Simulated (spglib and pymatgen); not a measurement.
# Si3Ru5 in Pbam

Space group Pbam (No. 55); a = 5.2466 Å, b = 9.7820 Å, c = 4.0225 Å, α = β = γ = 90.00°

```
atom  site  symmetry       x       y       z
----  ----  --------  ------  ------  ------
Si      2a     ..2/m  0.0000  0.0000  0.0000
Si      4h       ..m  0.1298  0.3636  0.5000
Ru      2c     ..2/m  0.0000  0.5000  0.0000
Ru      4g       ..m  0.3425  0.2731  0.0000
Ru      4h       ..m  0.1659  0.1094  0.5000
```

Task: How many optical modes are there at Γ, of which symmetry, and which show in IR and Raman spectra?

Result: Point group mmm, 16 atoms in the primitive cell, 48 modes. Γ = 6Ag + 6B1g + 3B2g + 3B3g + 5Au + 5B1u + 10B2u + 10B3u. Acoustic: B1u + B2u + B3u. IR active: 4B1u + 9B2u + 9B3u. Raman active: 6Ag + 6B1g + 3B2g + 3B3g. Silent: 5Au. (Labels as in phonopy's character tables, standard setting.)

Coordinates from mp-1105935 of the Materials Project (computed, not measured). By spglib and pymatgen, symprec 0.01 Å.
